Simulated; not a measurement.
System: H2Si, singlet: map of symmetric stretch and bend. Scanned: Si-H bond length and H-Si-H angle.

Computed with SC NEVPT2 on CASSCF(6,6)/def2-SVP, frozen core.

Energy in eV above the lowest grid point; x is the Si-H bond length (Å), y the H-Si-H angle (°).

```csv
y \ x,1.29,1.36,1.45,1.53,1.59,1.69,1.73,1.83,1.90,1.99,2.05
180,3.710,3.176,2.927,3.021,3.295,3.671,3.764,3.910,3.930,4.059,4.135
168.23,3.635,3.089,2.809,2.818,2.913,3.130,3.221,3.434,3.574,3.752,3.876
157.79,3.342,2.743,2.377,2.303,2.346,2.525,2.618,2.878,3.071,3.324,3.496
151.73,3.087,2.459,2.060,1.966,2.000,2.180,2.280,2.565,2.783,3.072,3.267
140.94,2.574,1.918,1.491,1.384,1.418,1.615,1.727,2.056,2.311,2.653,2.884
129.85,2.065,1.401,0.967,0.861,0.900,1.119,1.243,1.611,1.898,2.284,2.544
117.71,1.617,0.947,0.512,0.410,0.457,0.696,0.832,1.232,1.546,1.968,2.253
108.78,1.395,0.717,0.278,0.176,0.227,0.476,0.616,1.033,1.361,1.802,2.100
97.53,1.274,0.579,0.126,0.018,0.067,0.318,0.462,0.889,1.225,1.680,1.987
92.21,1.283,0.578,0.114,0.000,0.046,0.294,0.437,0.864,1.201,1.658,1.967
81.30,1.441,0.708,0.216,0.083,0.117,0.350,0.488,0.905,1.237,1.689,1.995
70,1.759,1.014,0.496,0.337,0.353,0.558,0.686,1.079,1.396,1.829,2.124
```

Points that lie below all their neighbours on the grid: x = 1.53, y = 92.21 (0.000 eV).
